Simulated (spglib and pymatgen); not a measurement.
Space group Fm-3m (No. 225); a = 11.150 Å, b = 11.150 Å, c = 11.150 Å, α = 90.00°, β = 90.00°, γ = 90.00°

| atom | site | symmetry | x | y | z |
|---|---|---|---|---|---|
| Cs | 8c | -43m | 0.2500 | 0.2500 | 0.2500 |
| Rb | 4b | m-3m | 0.5000 | 0.5000 | 0.5000 |
| Sc | 4a | m-3m | 0.0000 | 0.0000 | 0.0000 |
| Cl | 24e | 4m.m | 0.0000 | 0.0000 | 0.2232 |

Task: List the strongest reflections for neutron radiation (λ = 1.5401 Å).

Result: Simulated powder pattern, neutron, λ = 1.5401 Å (kinematic, ideal powder, no thermal factors, coherent scattering alone; the 30 strongest lines at most, above 1 %, up to 2θ = 90°):

| 2θ (°) | d (Å) | I/Imax (%) | hkl |
|---|---|---|---|
| 13.74 | 6.437 | 22 | (111) |
| 15.88 | 5.575 | 46 | (200) |
| 22.53 | 3.942 | 9.8 | (220) |
| 27.68 | 3.219 | 53 | (222) |
| 32.07 | 2.787 | 100 | (400) |
| 35.98 | 2.493 | 28 | (420) |
| 42.06 | 2.146 | 29 | (511)+(333) |
| 46.00 | 1.971 | 94 | (440) |
| 48.23 | 1.885 | 9.9 | (531) |
| 48.96 | 1.858 | 20 | (442)+(600) |
| 51.80 | 1.763 | 11 | (620) |
| 54.53 | 1.681 | 32 | (622) |
| 57.17 | 1.609 | 39 | (444) |
| 59.11 | 1.561 | 28 | (551)+(711) |
| 59.74 | 1.546 | 21 | (640) |
| 62.24 | 1.490 | 11 | (642) |
| 64.08 | 1.452 | 23 | (731)+(553) |
| 67.08 | 1.394 | 22 | (800) |
| 68.85 | 1.362 | 15 | (733) |
| 69.43 | 1.352 | 16 | (644)+(820) |
| 73.47 | 1.287 | 12 | (555)+(751) |
| 74.04 | 1.279 | 13 | (662) |
| 76.30 | 1.247 | 66 | (840) |
| 77.98 | 1.224 | 14 | (911)+(753) |
| 80.77 | 1.189 | 8.1 | (664) |
| 82.42 | 1.169 | 8.6 | (931) |
| 85.17 | 1.138 | 52 | (844) |
| 86.82 | 1.121 | 13 | (771)+(755) |
| 87.36 | 1.115 | 13 | (10 0 0)+(860) |
| 89.55 | 1.093 | 14 | (10 2 0)+(862) |

Structure: Materials Project mp-1112120, relaxed with DFT. Worked out with spglib and pymatgen to 0.01 Å.
